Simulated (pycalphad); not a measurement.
All values are pycalphad results on the COST 507 light-alloy database (1999) (1 atm), not direct measurements. The data set is of 1999 and partly superseded. Phase fractions are per mole of atoms.

Give the equilibrium state of Zr-5.7Sn (at.%) at 1150 K.


```
T = 1150.00 K, P = 101325 Pa, N = 1 mol of atoms
G = -80195 J/mol, H = 14176 J/mol, S = 82.06 J/(mol K)  (SER reference)
chemical potentials (J/mol): Zr -65401, Sn -324940
phase             fraction      x(Zr)      x(Sn)
HCP_A3              0.8954     0.9597     0.0403
SNZR4               0.1046     0.8000     0.2000
```

Give the equilibrium state of Zr-5.7Sn (at.%) at 1275 K.

bcc, fraction 0.867, with 3.5 Sn at.%; SNZR4, fraction 0.133, with 20.0 Sn at.%.

Database names, with the compositions (at.%) that they take in these runs: SNZR4: Zr 80 Sn 20. HCP_A3 is hcp.
